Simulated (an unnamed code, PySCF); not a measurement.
Gas-phase reaction in SMILES: C[Si](Br)(Br)Br -> Br[Si](Br)Br + [CH3] (CH3) (the C-Si bond at the site shown breaks; other sites are not compared here)
Geometries: B3LYP-D3(BJ)/def2-TZVP minima from the unnamed code. Frequencies are from the unnamed code or PySCF.
Geometry of the first species:
```xyz
8

Si    -0.4860    -0.0033    -0.0631
C     -2.3213    -0.0159    -0.3014
Br     0.1717     1.9699     0.7219
Br     0.5409    -0.3813    -1.9983
Br     0.1101    -1.5830     1.3832
H     -2.8186     0.1701     0.6513
H     -2.6370    -0.9861    -0.6864
H     -2.6067     0.7610    -1.0116
```
Charge 0, spin multiplicity 1.

Property: bond dissociation energy (enthalpy at 298 K, with B3LYP-D3(BJ) rigid-rotor harmonic-oscillator terms), in eV. Valence correlation only, unless marked. Open shells are spin-unrestricted. Spin-orbit coupling is left out. The frozen core is the preceding noble-gas configuration, with the filled d and f shells of earlier blocks. No relativistic terms. CBS marks a two-point X^-3 extrapolation of the correlation energy; Hartree-Fock from the larger set. The bracket is a focal-point correction in the basis named.

| level | program | bond dissociation energy (eV) | minus last row |
|---|---|---|---|
| HF/def2-TZVPPD | unnamed code | 2.80 | -1.16 |
| HF/def2-QZVPPD | unnamed code | 2.79 | -1.17 |
| revPBE-D4/def2-TZVPD | unnamed code + dftd4 | 3.60 | -0.36 |
| revPBE/def2-TZVPD | unnamed code | 3.36 | -0.60 |
| B3LYP-D4/def2-TZVPD | unnamed code + dftd4 | 3.65 | -0.31 |
| PBE0/def2-QZVPP | unnamed code | 3.69 | -0.27 |
| wB97X-V/def2-TZVPD | unnamed code | 4.00 | 0.04 |
| PBE-QIDH/def2-TZVPD | unnamed code | 3.91 | -0.05 |
| MP2/6-31G | unnamed code | 3.32 | -0.64 |
| RI-MP2/def2-TZVPPD | unnamed code | 4.07 | 0.11 |
| CCSD/def2-TZVPPD | unnamed code | 3.80 | -0.16 |
| CCSD/def2-QZVPPD | unnamed code | 3.84 | -0.12 |
| CCSD(T)/def2-SVP | unnamed code | 3.72 | -0.24 |
| RI-MP2/CBS(def2-TZVPP,def2-QZVPP)+[CCSD(T)-MP2]/def2-SVP | unnamed code | 3.99 | 0.03 |
| CCSD(T)/CBS(def2-TZVPPD,def2-QZVPPD) | unnamed code | 3.96 | 0.00 |
